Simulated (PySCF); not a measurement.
Gas-phase reaction: 2 SiF2(OH)2 + 2 HF + i-Si4H10 = 2 SiF3 + 4 H3SiOH

Method: PySCF energies plus ideal-gas RRHO corrections (1 bar). † marks an energy on the PBE0/def2-TZVP geometry and frequencies; other levels use their own. MP2 and CCSD(T) freeze the core. 6-31G* has spherical d functions here. Open shells (unrestricted): SiF3 (multiplicity 2); the rest are closed-shell singlets. SiF2(OH)2, H3SiOH: computed as isolated molecules; such fragments, hydroxides, amides, oligomers or adducts are transient or little studied in the gas. MP2 isn't extrapolated to the basis-set limit. CCSD(T) isn't extrapolated to the basis-set limit.

```json
[
 {"level": "BLYP/def2-TZVP†", "ΔH°(298 K), kJ": "___"},
 {"level": "CCSD(T)/def2-SVP†", "ΔH°(298 K), kJ": "___"},
 {"level": "HF/6-31G*", "ΔH°(298 K), kJ": "86"},
 {"level": "HF/def2-TZVP†", "ΔH°(298 K), kJ": "73"},
 {"level": "MP2/def2-SVP†", "ΔH°(298 K), kJ": "235"},
 {"level": "PBE/def2-SVP", "ΔH°(298 K), kJ": "___"}
]
```

Question: What belongs in the gaps?

Answer: 
- BLYP/def2-TZVP†, ΔH°(298 K), kJ: 138
- CCSD(T)/def2-SVP†, ΔH°(298 K), kJ: 251
- PBE/def2-SVP, ΔH°(298 K), kJ: 231
